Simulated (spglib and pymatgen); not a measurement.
**FeCu₂SiSe₄ in I-42m**

Space group I-42m (No. 121); a = b = 5.587 Å, c = 11.039 Å, α = β = γ = 90.00°

| atom | site | symmetry | x | y | z |
|---|---|---|---|---|---|
| Fe | 2a | -42m | 0.0000 | 0.0000 | 0.0000 |
| Si | 2b | -42m | 0.0000 | 0.0000 | 0.5000 |
| Cu | 4d | -4.. | 0.0000 | 0.5000 | 0.2500 |
| Se | 8i | ..m | 0.2426 | 0.2426 | 0.3763 |

Q: What layers does a cut along (110) meet, and what is the surface unit cell?

A: Surface mesh 6.788 Å × 6.788 Å, angle 108.8°, area 43.61 Å². The stacking repeats (up to a lateral shift) every 3.951 Å. Layers (atoms within 0.1 Å grouped), per mesh:

| layer | height (Å) | atoms | gap to next (Å) |
|---|---|---|---|
| 1 | 0.00 | Fe Se2 Si | 1.98 |
| 2 | 1.98 | Se2 Cu2 | 1.98 |

The structure is the DFT-relaxed one (GGA, GGA+U or r2SCAN) of Materials Project entry mp-1025510. By spglib and pymatgen, symprec 0.01 Å.
